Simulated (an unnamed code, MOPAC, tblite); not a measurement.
Dissociation curve of SMILES [OH][Zr]([OH])([OH])[OH] (H4O4Zr), singlet. The Zr1–O8 bond (Zr1 also carries O, O, O; O8 carries H) is stretched with both fragments frozen at the PBE0/def2-TZVP, def2 effective core potentials past Kr optimised geometry. Each curve is given relative to its own lowest point near equilibrium.

| R / Å | A | B | C |
|---|---|---|---|
| 1.57 | 150.4 | 292.6 | 279.6 |
| 1.68 | 45.1 | 117.1 | 119.5 |
| 1.80 | 4.4 | 26.2 | 29.3 |
| 1.89 | 0.0 | 2.2 | 3.1 |
| 1.93 | 2.3 | 0.0 | 0.0 |
| 2.01 | 12.0 | 6.7 | 5.9 |
| 2.08 | 24.5 | 21.4 | 21.2 |
| 2.18 | 46.5 | 51.8 | 54.0 |
| 2.34 | 88.5 | 112.1 | 120.2 |
| 2.53 | 144.1 | 188.3 | 202.0 |
| 2.85 | 240.6 | 306.1 | 316.6 |
| 3.14 | 327.2 | 393.3 | 389.0 |
| 3.53 | 425.6 | 470.8 | 453.1 |
| 4.08 | 520.3 | 511.4 | 511.5 |
| 4.78 | 579.6 | 528.3 | 562.4 |
| 5.55 | 605.1 | 534.7 | 602.1 |

Energies in kJ/mol.

Q: Match the curves with the methods GFN2-xTB, 300 K electronic temperature (tblite 0.5.0); MOPAC with PM6, restricted, heats of formation; unrestricted PBE0/def2-TZVP, def2 effective core potentials past Kr (unnamed code).

A: A is GFN2-xTB; B is UKS-PBE0; C is PM6.

The restricted form behind PM6 keeps the bonding electrons paired and can't separate into open-shell fragments. The unrestricted determinant behind UKS-PBE0 is spin-contaminated at 3.53 to 5.55 Å (<S²> up to 0.9, against 0.00 for a pure singlet).
